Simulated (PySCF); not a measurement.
A homologous series of growing length: n-germane fluoro/fluoro. All species are isolated molecules in the gas phase. One relaxed conformer stands for each flexible species; it need not be the lowest. Strings in code marks are SMILES.

The numbers are results of PBE-D3(BJ)/def2-TZVP // PBE-D3(BJ)/def2-SVP (PySCF), not measurements. Excitations are Tamm–Dancoff values on a coarser integration grid. The basis has no diffuse functions, so Rydberg states are missing or too high.

```
species                                                                                LUMO (eV)  S1 oscillator strength  T1 excitation (TDA) (eV)  HOMO–LUMO gap (eV)
-------------------------------------------------------------------------------------  ---------  ----------------------  ------------------------  ------------------
n = 1 (`[F][GeH2][F]`)                                                                     -1.02                   0.000                      6.95                7.45
n = 2 (`[F][GeH2][GeH2][F]` (F–Ge–Ge–F torsion 177°))                                      -2.23                   0.007                      4.76                5.07
n = 3 (`[F][GeH2][GeH2][GeH2][F]` (F–Ge–Ge–Ge torsion 178°, Ge–Ge–Ge–F torsion 178°))      -2.25                   0.091                      4.61                4.87
n = 4 (`[GeH2]([GeH2][GeH2][GeH2][F])[F]`)                                                 -2.19                   0.423                      4.44                4.68
n = 5 (`[F][GeH2][GeH2][GeH2][GeH2][GeH2][F]`)                                             -2.31                   0.607                      4.18                4.38
n = 6 (`[GeH2]([GeH2][F])[GeH2][GeH2][GeH2][GeH2][F]`)                                     -2.36                    1.08                      4.01                4.19
n = 7 (`[F][GeH2][GeH2][GeH2][GeH2][GeH2][GeH2][GeH2][F]`)                                 -2.38                    1.60                      3.90                4.05
n = 8 (`[F][GeH2][GeH2][GeH2][GeH2][GeH2][GeH2][GeH2][GeH2][F]`)                           -2.41                    1.95                      3.79                3.93
```
